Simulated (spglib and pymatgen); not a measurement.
BaWN3 in C2/m

Space group C2/m (No. 12); a = 13.9141 Å, b = 3.9344 Å, c = 6.5739 Å, α = γ = 90.00°, β = 105.16°

```
atom  site  symmetry       x       y       z
----  ----  --------  ------  ------  ------
Ba      4i         m  0.1059  0.5000  0.3144
W       4i         m  0.3395  0.5000  0.1206
N       4i         m  0.1458  0.0000  0.5980
N       4i         m  0.0335  0.0000  0.9448
N       4i         m  0.3094  0.0000  0.0230
```

**Question.** List all atoms of the conventional cell.

**Answer.** 20 atoms, in fractional coordinates:

```
atom       x       y       z
----  ------  ------  ------
Ba    0.1059  0.5000  0.3144
Ba    0.3941  0.0000  0.6856
Ba    0.6059  0.0000  0.3144
Ba    0.8941  0.5000  0.6856
W     0.1605  0.0000  0.8794
W     0.3395  0.5000  0.1206
W     0.6605  0.5000  0.8794
W     0.8395  0.0000  0.1206
N     0.1458  0.0000  0.5980
N     0.3542  0.5000  0.4020
N     0.6458  0.5000  0.5980
N     0.8542  0.0000  0.4020
N     0.0335  0.0000  0.9448
N     0.4665  0.5000  0.0552
N     0.5335  0.5000  0.9448
N     0.9665  0.0000  0.0552
N     0.1906  0.5000  0.9770
N     0.3094  0.0000  0.0230
N     0.6906  0.0000  0.9770
N     0.8094  0.5000  0.0230
```

The structure is the DFT-relaxed one (GGA, GGA+U or r2SCAN) of Materials Project entry mp-989636. Analysis: spglib and pymatgen, 0.01 Å.
